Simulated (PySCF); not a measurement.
Gas-phase reaction: 3 GeH3F + 4 GeH2 = GeHF3 + 2 Ge3H8

Energies from PySCF, thermal terms from the rigid-rotor harmonic-oscillator model, ideal gas at 1 bar. † marks an energy on the PBE0/def2-TZVP geometry and frequencies; other levels use their own. MP2 freezes the core. 6-31G* has spherical d functions here. All species are closed-shell singlets. Ge: all electrons, no relativistic terms. GeH2, GeHF3: computed as isolated molecules; such fragments, hydroxides, amides, oligomers or adducts are transient or little studied in the gas. MP2 isn't extrapolated to the basis-set limit.

```json
[
 {"level": "BLYP/def2-TZVP†", "ΔH°(298 K), kJ": "(withheld)"},
 {"level": "HF/6-31G*", "ΔH°(298 K), kJ": "-680"},
 {"level": "MP2/def2-TZVPP†", "ΔH°(298 K), kJ": "(withheld)"},
 {"level": "r2SCAN/def2-TZVP†", "ΔH°(298 K), kJ": "-864"},
 {"level": "ωB97X-V/def2-TZVP†", "ΔH°(298 K), kJ": "-818"}
]
```

Complete the blanks.


- BLYP/def2-TZVP†, ΔH°(298 K), kJ: -641
- MP2/def2-TZVPP†, ΔH°(298 K), kJ: -892
